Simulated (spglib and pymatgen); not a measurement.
VCuAgO₄ structure problem

The cell below is in an arbitrary setting: basis, origin, orientation and order of atoms are not standard.

```
CELL_PARAMETERS angstrom
      9.28719    -6.92786    -5.44235
      0.00000     6.92786    -5.44235
      9.28719    -6.92786     0.00000
ATOMIC_POSITIONS crystal
  Ag 0.42450 0.34016 0.04191
  Ag 0.37050 0.84016 0.59591
  Ag 0.64792 0.61674 0.59507
  Ag 0.59392 0.11674 0.14907
  Cu 0.50921 0.72845 0.09549
  Cu 0.00921 0.72845 0.09549
  Cu 0.00921 0.22845 0.59549
  Cu 0.50921 0.22845 0.59549
  O  0.56194 0.89920 0.66761
  O  0.11814 0.34762 0.85573
  O  0.70678 0.80740 0.02277
  O  0.31164 0.64950 0.16821
  O  0.90028 0.10928 0.33525
  O  0.86468 0.14950 0.11517
  O  0.11498 0.39920 0.61457
  O  0.78679 0.86825 0.20771
  O  0.15374 0.30740 0.07581
  O  0.66194 0.84762 0.81193
  O  0.06639 0.08865 0.64851
  O  0.23163 0.58865 0.98327
  O  0.35648 0.60928 0.37905
  O  0.90344 0.05770 0.57641
  O  0.95203 0.36825 0.54247
  O  0.45648 0.55770 0.52337
  V  0.99963 0.66865 0.79527
  V  0.88003 0.28825 0.03447
  V  0.01879 0.78825 0.39571
  V  0.13839 0.16865 0.15651
```

**Question.** What is the symmetry of this crystal? Give space group, standard cell and sites.

**Answer.** Orthorhombic, point group mmm, Pearson symbol oP28; the primitive cell holds 28 atoms. Sites, in one of the equivalent choices of origin:

Space group Pnma (No. 62); a = 9.287 Å, b = 6.928 Å, c = 5.442 Å, α = β = γ = 90.00°

| atom | site | symmetry | x | y | z |
|---|---|---|---|---|---|
| V | 4c | .m. | 0.3098 | 0.2500 | 0.0694 |
| Cu | 4a | -1 | 0.0000 | 0.0000 | 0.0000 |
| Ag | 4c | .m. | 0.1383 | 0.2500 | 0.5270 |
| O | 4c | .m. | 0.1102 | 0.2500 | 0.0826 |
| O | 4c | .m. | 0.1308 | 0.7500 | 0.2719 |
| O | 8d | 1 | 0.3751 | 0.0459 | 0.2235 |

Coordinates from mp-510659 of the Materials Project (computed, not measured). Analysis: spglib and pymatgen, 0.01 Å.
